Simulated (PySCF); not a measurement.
Gas-phase reaction: GeH2F2 = GeF2 + 2 H

Energies from PySCF, thermal terms from the rigid-rotor harmonic-oscillator model, ideal gas at 1 bar. † marks an energy on the PBE0/def2-TZVP geometry and frequencies; other levels use their own. MP2 and CCSD(T) freeze the core. Open shells (unrestricted): H (multiplicity 2); the rest are closed-shell singlets. Ge: all electrons, no relativistic terms. GeH2F2: computed as isolated molecules; such fragments, hydroxides, amides, oligomers or adducts are transient or little studied in the gas. MP2 isn't extrapolated to the basis-set limit; its ΔH°(298 K) is 454.2 kJ in def2-SVP and 467.0 kJ in def2-TZVPP. CCSD(T) isn't extrapolated to the basis-set limit; its ΔH°(298 K) is 467.4 kJ in def2-SVP and 484.4 kJ in def2-TZVPP. The harmonic model lacks anharmonicity and excited electronic states, which grow with temperature; levels with a mode under 35 cm⁻¹ are left out.

ΔH° and ΔS° at 298 K: CCSD(T)/def2-SVP† 467 kJ, 223 J/K; MP2/def2-TZVPP† 467 kJ, 223 J/K; PBE/def2-SVP 440 kJ, 223 J/K; PBE0/def2-SVP† 462 kJ, 223 J/K; r2SCAN/def2-TZVP† 470 kJ, 223 J/K.

Task: With the heat capacities included, give log10 K (1 bar) at 600, 1000, 1200, 1800, 2500 K from CCSD(T)/def2-SVP†, MP2/def2-TZVPP†, PBE/def2-SVP, PBE0/def2-SVP†, r2SCAN/def2-TZVP†.

Result: 
| T (K) | CCSD(T)/def2-SVP† | MP2/def2-TZVPP† | PBE/def2-SVP | PBE0/def2-SVP† | r2SCAN/def2-TZVP† |
|---|---|---|---|---|---|
| 600 | -28.8 | -28.8 | -26.5 | -28.3 | -29.0 |
| 1000 | -12.2 | -12.2 | -10.9 | -12.0 | -12.4 |
| 1200 | -8.1 | -8.1 | -6.9 | -7.9 | -8.2 |
| 1800 | -1.2 | -1.2 | -0.4 | -1.0 | -1.3 |
| 2500 | 2.7 | 2.7 | 3.2 | 2.8 | 2.6 |
